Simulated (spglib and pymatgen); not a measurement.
# YMn6(Sn2Ge)2 in P6/mmm

Space group P6/mmm (No. 191); a = b = 5.3487 Å, c = 8.6768 Å, α = β = 90.00°, γ = 120.00°

| atom | site | symmetry | x | y | z |
|---|---|---|---|---|---|
| Y | 1a | 6/mmm | 0.0000 | 0.0000 | 0.0000 |
| Mn | 6i | 2mm | 0.5000 | 0.5000 | 0.2332 |
| Sn | 2d | -6m2 | 0.3333 | 0.6667 | 0.5000 |
| Sn | 2e | 6mm | 0.0000 | 0.0000 | 0.3343 |
| Ge | 2c | -6m2 | 0.3333 | 0.6667 | 0.0000 |

The cell is strained by -3 % along [010]; perpendicular directions and fractional coordinates are kept.

Problem. What space group results, and how do the sites split?

Solution. Orthorhombic, point group mmm (order 8, from 24), Pearson symbol oS26. Geometry alone; nothing is said of energy. Sites in one of the equivalent settings:

Space group Cmmm (No. 65); a = 5.1883 Å, b = 9.2643 Å, c = 8.6768 Å, α = 90.00°, β = 90.00°, γ = 90.00°

| atom | site | symmetry | x | y | z |
|---|---|---|---|---|---|
| Y | 2a | mmm | 0.0000 | 0.0000 | 0.0000 |
| Mn | 8m | ..2 | 0.2500 | 0.2500 | 0.2332 |
| Mn | 4l | mm2 | 0.0000 | 0.5000 | 0.2332 |
| Sn | 4j | m2m | 0.5000 | 0.1667 | 0.5000 |
| Sn | 4k | mm2 | 0.0000 | 0.0000 | 0.3343 |
| Ge | 4i | m2m | 0.0000 | 0.3333 | 0.0000 |

Coordinates from mp-1207748 of the Materials Project (computed, not measured). By spglib and pymatgen, symprec 0.01 Å.
